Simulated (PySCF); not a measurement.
Gas-phase reaction: 4 GeF3 + 2 I2 → GeI4 + 3 GeF4

Method: PySCF energies plus ideal-gas RRHO corrections (1 bar). † marks an energy on the PBE0/def2-TZVP geometry and frequencies. Open shells (unrestricted): GeF3 (multiplicity 2); the rest are closed-shell singlets. I: scalar-relativistic def2 core potential, no spin-orbit coupling. Ge: all electrons, no relativistic terms. GeF3: computed as isolated molecules; such fragments, hydroxides, amides, oligomers or adducts are transient or little studied in the gas. The harmonic model lacks anharmonicity and excited electronic states, which grow with temperature; levels with a mode under 35 cm⁻¹ are left out. Soft modes under 120 cm⁻¹ make the harmonic entropy rough for GeI4.

ΔH° and ΔS° at 298 K: BLYP/def2-TZVP† -636 kJ, -379 J/K; HF/def2-TZVP† -716 kJ, -379 J/K; M06-2X/def2-TZVP† -828 kJ, -379 J/K; r2SCAN/def2-TZVP† -779 kJ, -379 J/K; ωB97X-V/def2-TZVP† -828 kJ, -379 J/K.

Problem. With the heat capacities included, give log10 K (1 bar) at 800, 1000, 1200, 2000, 2500 K from BLYP/def2-TZVP†, HF/def2-TZVP†, M06-2X/def2-TZVP†, r2SCAN/def2-TZVP†, ωB97X-V/def2-TZVP†.

Solution. 
| T (K) | BLYP/def2-TZVP† | HF/def2-TZVP† | M06-2X/def2-TZVP† | r2SCAN/def2-TZVP† | ωB97X-V/def2-TZVP† |
|---|---|---|---|---|---|
| 800 | 22.0 | 27.3 | 34.6 | 31.4 | 34.6 |
| 1000 | 13.9 | 18.1 | 23.9 | 21.4 | 23.9 |
| 1200 | 8.5 | 12.0 | 16.9 | 14.7 | 16.8 |
| 2000 | -2.1 | 0.0 | 2.9 | 1.6 | 2.9 |
| 2500 | -5.2 | -3.5 | -1.2 | -2.2 | -1.2 |
